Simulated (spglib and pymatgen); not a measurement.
# Pm₃Cd: one structure

```cif
data_Cd2Pm6
_chemical_formula_sum 'Pm6 Cd2'
_space_group_name_H-M_alt 'P63/mmc'
_space_group_IT_number 194
_space_group_name_Hall '-P 6c 2c'
_cell_length_a 7.12875
_cell_length_b 7.12875
_cell_length_c 5.52674
_cell_angle_alpha 90.000
_cell_angle_beta 90.000
_cell_angle_gamma 120.000
loop_
_atom_site_label
_atom_site_type_symbol
_atom_site_symmetry_multiplicity
_atom_site_Wyckoff_symbol
_atom_site_fract_x
_atom_site_fract_y
_atom_site_fract_z
_atom_site_occupancy
Pm1 Pm 6 h 0.17533 0.35067 0.25000 1
Cd1 Cd 2 d 0.66667 0.33333 0.25000 1
```

### Question
List the strongest reflections for Co Kα radiation (λ = 1.79026 Å).

### Answer
Simulated powder pattern, Co Kα, λ = 1.79026 Å (kinematic, ideal powder, no thermal factors, no anomalous dispersion; the 30 strongest lines at most, above 1 %, up to 2θ = 90°):

| 2θ (°) | d (Å) | I/Imax (%) | hkl |
|---|---|---|---|
| 25.11 | 4.118 | 2.4 | (1 0 -1 1) |
| 33.71 | 3.087 | 24 | (2 0 -2 0) |
| 37.80 | 2.763 | 24 | (0002) |
| 38.80 | 2.695 | 100 | (2 0 -2 1) |
| 45.12 | 2.333 | 1.4 | (2 1 -3 0) |
| 51.54 | 2.059 | 15 | (2 0 -2 2) |
| 55.31 | 1.929 | 1.5 | (3 0 -3 1) |
| 60.28 | 1.783 | 1.2 | (2 1 -3 2) |
| 60.30 | 1.782 | 18 | (2 2 -4 0) |
| 68.92 | 1.582 | 19 | (2 0 -2 3) |
| 70.90 | 1.543 | 2.7 | (4 0 -4 0) |
| 73.41 | 1.498 | 20 | (2 2 -4 2) |
| 74.05 | 1.487 | 15 | (4 0 -4 1) |
| 80.76 | 1.382 | 2.8 | (0004) |
| 83.26 | 1.347 | 3.6 | (4 0 -4 2) |

Coordinates from mp-1186498 of the Materials Project (computed, not measured). Worked out with spglib and pymatgen to 0.01 Å.
